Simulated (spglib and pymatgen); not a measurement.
## Sc(Fe2P)2 structure problem

An unreduced description of a crystal follows.

```
CELL_PARAMETERS angstrom
      0.00000     7.21181     0.00000
     -7.21181     0.00000     3.52668
      0.00000    -7.21181     3.52668
ATOMIC_POSITIONS crystal
  Fe 0.33165 0.68006 0.95202
  Fe 0.50895 0.92743 0.20465
  Fe 0.50895 0.18006 0.95202
  Fe 0.65961 0.60473 0.52735
  Fe 0.83691 0.42743 0.20465
  Fe 0.83691 0.85210 0.77998
  Fe 0.65961 0.35210 0.77998
  Fe 0.33165 0.10473 0.52735
  P  0.00096 0.55774 0.07434
  P  0.08428 0.05774 0.07434
  P  0.16760 0.97442 0.65766
  P  0.08428 0.47442 0.65766
  Sc 0.58428 0.26608 0.36600
  Sc 0.08428 0.76608 0.36600
```

Problem. Find the space group, the conventional cell and the occupied Wyckoff positions.

Solution. Tetragonal, point group 4/mmm, Pearson symbol tP14; the primitive cell holds 14 atoms. Sites, in one of the equivalent choices of origin:

Space group P4₂/mnm (No. 136); a = 7.212 Å, b = 7.212 Å, c = 3.527 Å, α = 90.00°, β = 90.00°, γ = 90.00°

```json
[
 {"atom": "Sc", "site": "2b", "symmetry": "m.mm", "x": "0.0000", "y": "0.0000", "z": "0.5000"},
 {"atom": "Fe", "site": "8i", "symmetry": "m..", "x": "0.0860", "y": "0.3387", "z": "0.0000"},
 {"atom": "P", "site": "4g", "symmetry": "m.2m", "x": "0.2917", "y": "0.2917", "z": "0.5000"}
]
```

The structure is the DFT-relaxed one (GGA, GGA+U or r2SCAN) of Materials Project entry mp-510133. By spglib and pymatgen, symprec 0.01 Å.
